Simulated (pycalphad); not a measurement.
Computed with pycalphad from the COST 507 light-alloy database (1999), at 1 atm. The database dates from 1999; later assessments differ in places, in temperatures and in the compounds included. Phase fractions are per mole of atoms.

**Question.** Give the equilibrium state of Zn-41.71Cu (wt.%) at 470 K.

**Answer.** 
```
T = 470.00 K, P = 101325 Pa, N = 1 mol of atoms
G = -31248 J/mol, H = -6984 J/mol, S = 51.62 J/(mol K)  (SER reference)
chemical potentials (J/mol): Zn -34200, Cu -27237
phase             fraction      x(Zn)      x(Cu)
CUZN_GAMMA          0.7653     0.5977     0.4023
BCC_B2              0.2347     0.5053     0.4947
```

Database names, with the compositions (at.%) that they take in these runs: CUZN_GAMMA: Zn 58-61 Cu 39-42. BCC_B2 is ordered bcc (B2).
